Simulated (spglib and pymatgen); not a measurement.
## CoPW in Pnma

Space group Pnma (No. 62); a = 5.7563 Å, b = 3.7310 Å, c = 6.6860 Å, α = β = γ = 90.00°

| atom | site | symmetry | x | y | z |
|---|---|---|---|---|---|
| Co | 4c | .m. | 0.3601 | 0.2500 | 0.4307 |
| P | 4c | .m. | 0.2318 | 0.2500 | 0.1209 |
| W | 4c | .m. | 0.0334 | 0.7500 | 0.3317 |

In the conventional cell, repeated periodically, the W atom at (0.0334, 0.7500, 0.3317) of the first cell is replaced by Sc; no atom relaxes.

Q: Give the symmetry of the changed crystal and its independent sites.

A: Monoclinic, point group m (order 2, from 8), Pearson symbol mP12. (No energy is implied.) Sites in one of the equivalent settings:

Space group Pm (No. 6); a = 5.7563 Å, b = 3.7310 Å, c = 6.6860 Å, α = 90.00°, β = 90.00°, γ = 90.00°

```
atom  site  symmetry       x       y       z
----  ----  --------  ------  ------  ------
Co      1a         m  0.8601  0.0000  0.0693
Co      1b         m  0.1399  0.5000  0.9307
Co      1b         m  0.6399  0.5000  0.5693
Co      1a         m  0.3601  0.0000  0.4307
P       1a         m  0.2318  0.0000  0.1209
P       1b         m  0.7682  0.5000  0.8791
P       1b         m  0.2682  0.5000  0.6209
P       1a         m  0.7318  0.0000  0.3791
W       1a         m  0.9666  0.0000  0.6683
Sc      1b         m  0.0334  0.5000  0.3317
W       1b         m  0.5334  0.5000  0.1683
W       1a         m  0.4666  0.0000  0.8317
```

Coordinates from mp-1102504 of the Materials Project (computed, not measured). (spglib and pymatgen; tolerance 0.01 Å.)
